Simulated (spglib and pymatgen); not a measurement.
**Zr(FeSi)2 in I4/mmm**

Space group I4/mmm (No. 139); a = b = 3.8438 Å, c = 9.1691 Å, α = β = γ = 90.00°

| atom | site | symmetry | x | y | z |
|---|---|---|---|---|---|
| Zr | 2a | 4/mmm | 0.0000 | 0.0000 | 0.0000 |
| Fe | 4d | -4m2 | 0.0000 | 0.5000 | 0.2500 |
| Si | 4e | 4mm | 0.0000 | 0.0000 | 0.3697 |

All Fe atoms are moved by 0.15 Å along [001], the rest is kept.

Task: Give the symmetry of the changed crystal and its independent sites.

Result: Tetragonal, point group 4mm (order 8, from 16), Pearson symbol tI10. Sites in one of the equivalent settings:

Space group I4mm (No. 107); a = b = 3.844 Å, c = 9.169 Å, α = β = γ = 90.00°

```
atom  site  symmetry       x       y       z
----  ----  --------  ------  ------  ------
Zr      2a       4mm  0.0000  0.0000  0.0000
Fe      4b      2mm.  0.0000  0.5000  0.2664
Si      2a       4mm  0.0000  0.0000  0.3697
Si      2a       4mm  0.0000  0.0000  0.6303
```

Structure: Materials Project mp-569247, relaxed with DFT. (spglib and pymatgen; tolerance 0.01 Å.)
